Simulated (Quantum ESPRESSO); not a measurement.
# Voltage at the next charge: Y2NO2 MXene, 1 layer against an electrode

**Set-up.** Quantum ESPRESSO 7.5, PBE, GBRV ultrasoft; ESM with bc3, a metal electrode 6.37 Å above the top atoms; cell area 10.869 Å²; ions fixed. V is the potential energy of an electron at the electrode over the slab's Fermi level, divided by e, so that it equals the work function at zero charge; positive charge removes electrons.

| charge (e a cell) | V (V) |
| --- | --- |
| 0 | 6.463 |
| 0.0151 | 7.921 |
| 0.0301 | 9.372 |

One more run was made and is withheld. What is V at a charge of 0.0603 e, and what capacitance do the rows imply?

By hand: The last two rows give dV/dq = (9.372 − 7.921)/(0.0301 − 0.0151) = 96.7 V/e, so C = 1602/(10.869 × 96.7) = 1.52 µF/cm², an effective gap of 8.854/1.52 = 5.81 Å. At constant C, V = 9.372 + 96.7 × 0.0302 = 12.29 V.

**The withheld run.** V = 12.305 V; the estimate misses by −0.01 V, 0.4 % of the step. Over the three intervals C goes 1.53, 1.52 and 1.52 µF/cm².

**Limits.** Vacuum fills the gap; a dielectric or electrolyte would change C. The slab is thin.

Measured cost of this study's runs, whether or not they are used above (Quantum ESPRESSO's pw.x, SCF, PBE, Y2NO2, 5 atoms, k-mesh 24×24×1, cutoff 40 Ry): 4 runs, 2.3 to 2.8 min each, on 4 MPI ranks of Arm Neoverse V2, shared host.
